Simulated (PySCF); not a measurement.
SMILES O[Si](O)(O)C[CH2][GeH3], GFN2-xTB optimised geometry. Atoms within 1.6 Å of the plane z = 0.0 Å (x, y, z in Å): Si1 (-0.80, -0.71, 0.00), O2 (0.83, -0.71, 0.00), O3 (-1.23, -1.53, 1.36), O4 (-1.29, 0.84, 0.00), C5 (-1.56, -1.49, -1.56), H8 (1.29, -1.50, 0.26), H10 (-0.73, 1.50, 0.39), H11 (-2.64, -1.41, -1.52), H12 (-1.32, -2.56, -1.59).

Calculation: PySCF with PBE0/def2-SVP. Cells within 0.4 Å of a nucleus heavier than hydrogen are left out (blank, or x).

Map of the electron localisation function on the plane z = 0.0 Å:

```
|0000000000000000000000000000000|
|0000000000000000000000000000000|
|0000000000000000000000000000000|
|0000000000000000000000000000000|
|0000000000000000000000000000000|
|0000000000001100000000000000000|
|0000000000124542000000000000000|
|0000000111257775100000000000000|
|0000012333578886200000000000000|
|0000035667789986200000000000000|
|0000147888889875100000000000000|
|000025799xxx8752000000000000000|
|000025789xxx7741000221000000000|
|0000136887xx8730013554200000000|
|0000013578898631147776520000000|
|0000001246741112578998530000000|
|0000000122014205788998531000000|
|00000000101xxx058xxx88520000000|
|00000001101xxx169xxx87410000000|
|000000012205x50687x787520000000|
|0000000123100016778999741000000|
|0000000012321123458999862000000|
|0000000001222111137999862000000|
|0000000000111000015888751000000|
|0000000000000000002566520000000|
|0000000000000000000122000000000|
|0000000000000000000000000000000|
|0000000000000000000000000000000|
|0000000000000000000000000000000|
|0000000000000000000000000000000|
|0000000000000000000000000000000|
```
Scale: ten equal steps from 0.000 (start of '0') to 0.964 (end of '9'), in the order '0123456789'; x runs from -4.00 to 4.00, y from -4.00 (bottom) to 4.00 (top).
